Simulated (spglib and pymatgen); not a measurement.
Space group Pnma (No. 62); a = 6.9737 Å, b = 4.4672 Å, c = 7.5499 Å, α = 90.00°, β = 90.00°, γ = 90.00°

```csv
atom,site,symmetry,x,y,z
Tb,4c,.m.,0.4815,0.2500,0.1991
Ga,4c,.m.,0.1768,0.7500,0.0773
Pd,4c,.m.,0.2155,0.2500,0.9052
```

Problem. Which reflections appear in the electron diffraction pattern down [001]?

Solution. one of each Friedel pair, out to 0.97 1/Å (kinematic intensities, thin crystal, no double diffraction; above 0.5 % of the strongest):

```
hkl     g (1/Å)  d (Å)  I (%)
------  -------  -----  -----
210       0.364  2.749    2.9
2 -1 0    0.364  2.749    2.9
020       0.448  2.234    100
400       0.574  1.743     20
410       0.616  1.624    3.2
4 -1 0    0.616  1.624    3.2
420       0.728  1.374     12
4 -2 0    0.728  1.374     12
230       0.730  1.369    0.8
2 -3 0    0.730  1.369    0.8
600       0.860  1.162    5.9
430       0.883  1.132    1.4
4 -3 0    0.883  1.132    1.4
040       0.895  1.117     26
620       0.970  1.031    4.5
6 -2 0    0.970  1.031    4.5
```

The structure is the DFT-relaxed one (GGA, GGA+U or r2SCAN) of Materials Project entry mp-12704. Worked out with spglib and pymatgen to 0.01 Å.
